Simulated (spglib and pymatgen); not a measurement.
**YMgAlGe2: one structure**

```yaml
crystal:
  lattice:
    - [4.31136, 0.00000, 0.00000]
    - [-2.15568, 3.73375, 0.00000]
    - [0.00000, 0.00000, 6.88346]
  atoms:
    - { symbol: Y, position: [0.00000, 0.00000, 0.00587] }
    - { symbol: Mg, position: [0.66667, 0.33333, 0.36083] }
    - { symbol: Al, position: [0.33333, 0.66667, 0.62965] }
    - { symbol: Ge, position: [0.33333, 0.66667, 0.24437] }
    - { symbol: Ge, position: [0.66667, 0.33333, 0.75927] }
```

Question: Give it as an XYZ file.

Answer: 
```xyz
5
Lattice="4.3114 0.0000 0.0000 -2.1557 3.7337 0.0000 0.0000 0.0000 6.8835" Properties=species:S:1:pos:R:3 pbc="T T T"
Y      0.0000     0.0000     0.0404
Mg     2.1557     1.2446     2.4838
Al     0.0000     2.4892     4.3342
Ge     0.0000     2.4892     1.6821
Ge     2.1557     1.2446     5.2264
```

Coordinates from mp-1215910 of the Materials Project (computed, not measured). (spglib and pymatgen; tolerance 0.01 Å.)
